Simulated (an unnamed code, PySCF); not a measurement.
Gas-phase reaction in SMILES: COB(N)N -> N[B]N + C[O] (the B-O bond at the site shown breaks; other sites are not compared here)
Each molecule is optimised on its own at B3LYP-D3(BJ)/def2-TZVP (unnamed code), one conformer each, not searched for the lowest. Frequencies are from the unnamed code or PySCF.

Property: bond dissociation energy (enthalpy at 298 K, with B3LYP-D3(BJ) rigid-rotor harmonic-oscillator terms), in kcal/mol. Valence correlation only, unless marked. UHF or UKS for open shells. No spin-orbit coupling. No relativistic terms. CBS(X,Y): correlation extrapolated as X^-3; Hartree-Fock from the larger set. [CCSD(T)-MP2]/basis is that difference in the basis named.

RI-MP2/CBS(aug-cc-pVTZ,aug-cc-pVQZ)+[CCSD(T)-MP2]/aug-cc-pVTZ (unnamed code) gives 132.0 kcal/mol.

Question: Another calculation gave 128.2 kcal/mol. Which level was it?
A) B2GP-PLYP/def2-TZVPD (unnamed code)
B) CAM-B3LYP/def2-TZVPD (unnamed code)
C) r2SCANh/def2-TZVPD (unnamed code)
D) revPBE/def2-TZVPD (unnamed code)

Answer: A, B2GP-PLYP/def2-TZVPD (unnamed code). The others give 120.5 (r2SCANh), 125.2 (CAM-B3LYP), 113.6 (revPBE) kcal/mol.
